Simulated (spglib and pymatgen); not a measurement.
Space group P4/mbm (No. 127); a = b = 7.5868 Å, c = 4.0034 Å, α = β = γ = 90.00°

```csv
atom,site,symmetry,x,y,z
Nd,4h,m.2m,0.1730,0.3270,0.5000
In,2a,4/m..,0.0000,0.0000,0.0000
Rh,4g,m.2m,0.3699,0.1301,0.0000
```

**Question.** List all atoms of the conventional cell.

**Answer.** 10 atoms, in fractional coordinates:

```tsv
atom	x	y	z
Nd	0.1730	0.3270	0.5000
Nd	0.3270	0.8270	0.5000
Nd	0.6730	0.1730	0.5000
Nd	0.8270	0.6730	0.5000
In	0.0000	0.0000	0.0000
In	0.5000	0.5000	0.0000
Rh	0.1301	0.6301	0.0000
Rh	0.3699	0.1301	0.0000
Rh	0.6301	0.8699	0.0000
Rh	0.8699	0.3699	0.0000
```

Coordinates from mp-646420 of the Materials Project (computed, not measured). Analysis: spglib and pymatgen, 0.01 Å.
